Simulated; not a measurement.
Input for the program: R-CCSD(T)/aug-cc-pVDZ on C2H6 (SMILES CC) with ghost functions, monomers drawn apart or pushed together.

Input for the program:
```yaml
crystal:
  periodic: [false, false, false]
  atoms:
    - {symbol: C, position_ang: [0.28691471, 0.72850985, 6.39319582]}
    - {symbol: C, position_ang: [-0.25053865, -0.66050328, 6.72418471]}
    - {symbol: H, position_ang: [-0.43592754, 1.30765012, 5.81498436]}
    - {symbol: H, position_ang: [1.20695941, 0.66851568, 5.80837980]}
    - {symbol: H, position_ang: [0.50988371, 1.29504149, 7.29948482]}
    - {symbol: H, position_ang: [-1.17578238, -0.60115934, 7.30072511]}
    - {symbol: H, position_ang: [0.46889880, -1.23377083, 7.31207171]}
    - {symbol: H, position_ang: [-0.46162775, -1.23071962, 5.81762005]}
basis:
  gaussian:
    orbitals: aug-cc-pVDZ
    ghost_atoms:
      - {symbol: As, position_ang: [-0.01282594, -0.08954122, -0.23972559]}
      - {symbol: H, position_ang: [-0.53583125, -0.00309265, -1.67048124]}
      - {symbol: H, position_ang: [0.24337424, 1.41199377, -0.18167388]}
      - {symbol: H, position_ang: [-1.41256302, 0.06973803, 0.34269169]}
magnetization: {spin_polarized: false}
correlation: {method: ccsd_t, electrons: outside_noble_gas}
scf: {lower_state_search: off}
```

The head of its log:

```
WARN dft: RAYON_NUM_THREADS=2 ignored (pool sized by the plan → 2); use --threads N
Functional definition: HF
these checks for a lower state are left out or cut short: stability, starts, cluster_reference, orbital_swaps, neighbouring_geometries, increment
integrals: 0.47 GiB planned
1427 factors; integrals over basis functions are off by at most 1.1e-3 eV
mean field: 0.37 GiB planned
mean field evaluation 1: about -2153.7719 eV, gradient 3.0e1 eV
mean field evaluation 2: about -2153.7719 eV, gradient 3.0e1 eV
mean field evaluation 4: about -2156.1332 eV, gradient 2.3e0 eV
mean field evaluation 8: about -2156.1560 eV, gradient 3.7e-4 eV
mean field -2156.15599749 eV, -79.2372714128 hartree, gradient 2.0e-6 eV, S^2 0.000000; 0 other end points of the search recorded, 0 dependent functions left out
2 core orbitals not correlated
reference -2156.15599749 eV, -79.2372714128 hartree; 7, 7 occupied and 154, 154 virtual orbitals, 1427 factors
```

Problem. Predict the final total energy.

Solution. -79.5972 hartree (reference determinant -79.2373, T1 diagnostic 0.007).
